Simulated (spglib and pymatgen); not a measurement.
Space group Pm-3m (No. 221); a = b = c = 4.209 Å, α = β = γ = 90.00°

```tsv
atom	site	symmetry	x	y	z
Sm	1a	m-3m	0.0000	0.0000	0.0000
B	1b	m-3m	0.5000	0.5000	0.5000
Rh	3c	4/mm.m	0.0000	0.5000	0.5000
```

The cell is strained by +2 % along [001]; perpendicular directions and fractional coordinates are kept.

**Question.** Give the symmetry of the changed crystal and its independent sites.

**Answer.** Tetragonal, point group 4/mmm (order 16, from 48), Pearson symbol tP5. (No energy is implied.) Sites in one of the equivalent settings:

Space group P4/mmm (No. 123); a = b = 4.209 Å, c = 4.293 Å, α = β = γ = 90.00°

```
atom  site  symmetry       x       y       z
----  ----  --------  ------  ------  ------
Sm      1a     4/mmm  0.0000  0.0000  0.0000
B       1d     4/mmm  0.5000  0.5000  0.5000
Rh      2e      mmm.  0.0000  0.5000  0.5000
Rh      1c     4/mmm  0.5000  0.5000  0.0000
```

The structure is the DFT-relaxed one (GGA, GGA+U or r2SCAN) of Materials Project entry mp-4982. By spglib and pymatgen, symprec 0.01 Å.
